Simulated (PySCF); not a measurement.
Gas-phase reaction: 2 PH2 + 4 OH ⇌ P2 + 4 H2O

Energies from PySCF, thermal terms from the rigid-rotor harmonic-oscillator model, ideal gas at 1 bar. † marks an energy on the PBE0/def2-TZVP geometry and frequencies; other levels use their own. MP2 and CCSD(T) freeze the core. 6-31G* has spherical d functions here. Open shells (unrestricted): PH2 (multiplicity 2), OH (multiplicity 2, electronic degeneracy 4); the rest are closed-shell singlets. Spin-orbit splitting is ignored; it lowers the true energy and changes the entropy of OH. B3LYP is the form with VWN-RPA correlation. PH2: computed as isolated molecules; such fragments, hydroxides, amides, oligomers or adducts are transient or little studied in the gas. MP2 isn't extrapolated to the basis-set limit; its ΔH°(298 K) is -1206.8 kJ in def2-SVP and -1309.1 kJ in def2-TZVPP. CCSD(T) isn't extrapolated to the basis-set limit; its ΔH°(298 K) is -1100.5 kJ in def2-SVP and -1181.3 kJ in def2-TZVPP. The harmonic model lacks anharmonicity and excited electronic states, which grow with temperature; levels with a mode under 35 cm⁻¹ are left out.

```csv
level,"ΔE electronic, kJ","ΔH°(298 K), kJ","ΔS°(298 K), J/K","ΔG°(1400 K), kJ"
B3LYP/6-31G*,-1109,-1046,-188,-763
B3LYP/def2-TZVP†,-1184,-1119,-189,-836
CCSD(T)/def2-TZVPP†,-1246,-1181,-189,-898
M06-2X/def2-TZVP†,-1252,-1187,-189,-904
MP2/def2-SVP†,-1271,-1207,-189,-924
MP2/def2-TZVPP†,-1373,-1309,-189,-1026
PBE0/def2-TZVP,-1191,-1127,-189,-844
r2SCAN/def2-TZVP†,-1174,-1110,-189,-827
ωB97X-V/def2-TZVP†,-1194,-1130,-189,-847
```
ΔH° is lowest at MP2/def2-TZVPP† and highest at B3LYP/6-31G*. No reference value is set beside these.
